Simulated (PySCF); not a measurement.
PySCF input for (1-fluorocyclopropyl)methanol (C4H7FO), SMILES OCC1(F)CC1, SMD-PBE0/def2-SVP. Geometry: TPSSh-D3(BJ)/def2-SVP. One conformer was computed; it need not be the lowest.

```python
import numpy as np
from pyscf import gto, scf, dft
from pyscf.solvent import smd

mol = gto.M(
    atom='''
    O     1.87903707    0.79349456   -0.47347661
    C     1.02483677   -0.31300415   -0.66666421
    C    -0.31391891   -0.10427290   -0.01092315
    F    -0.93481040    1.00307773   -0.57350195
    C    -1.21010003   -1.21625539    0.42036296
    C    -0.55408534   -0.30740528    1.44665883
    H     1.38408225    1.57309303   -0.77205444
    H     0.86044860   -0.52441217   -1.74296127
    H     1.51889457   -1.19093231   -0.22490717
    H    -2.27830663   -1.07359888    0.23960975
    H    -0.85620644   -2.24590670    0.31474280
    H     0.26652039   -0.69443592    2.05661896
    H    -1.19483073    0.42616333    1.94167535
    ''',
    basis='def2-SVP',
    charge=0,
    spin=0,
    max_memory=1600,
    verbose=3,
)
mf = dft.RKS(mol, xc='pbe0').density_fit(auxbasis='def2-universal-jkfit')
mf.grids.level = 3
mf.conv_tol = 1e-9
mf.max_cycle = 100
mf.kernel()
res = {}
for name in ['water', 'dichloromethane', 'toluene']:
    s = mf.SMD()
    s.with_solvent.solvent, s.with_solvent.sasa_ng = name, 194
    s.kernel(mf.make_rdm1())
    res[name] = (s.e_tot, s.with_solvent.get_cds(), s.dip_moment(), s.mo_energy, s.converged)
    print(f'SMD {name}: dG(solv) = {(s.e_tot - mf.e_tot) * 627.509474:.3f} kcal/mol, of which CDS {res[name][1] * 627.509474:.3f}')
```

It prints:

```
converged SCF energy = -331.05490675119
converged SCF energy = -331.062684113376
Dipole moment(X, Y, Z, Debye): -1.05480, -1.54131,  0.18522
SMD water: dG(solv) = -4.880 kcal/mol, of which CDS 3.072
converged SCF energy = -331.064995331942
Dipole moment(X, Y, Z, Debye): -0.89197, -1.46061,  0.23715
SMD dichloromethane: dG(solv) = -6.331 kcal/mol, of which CDS -1.691
converged SCF energy = -331.06222405512
Dipole moment(X, Y, Z, Debye): -0.86425, -1.32345,  0.24055
SMD toluene: dG(solv) = -4.592 kcal/mol, of which CDS -2.342
```

The run converged.

Cost: around 60 core-seconds (rough).
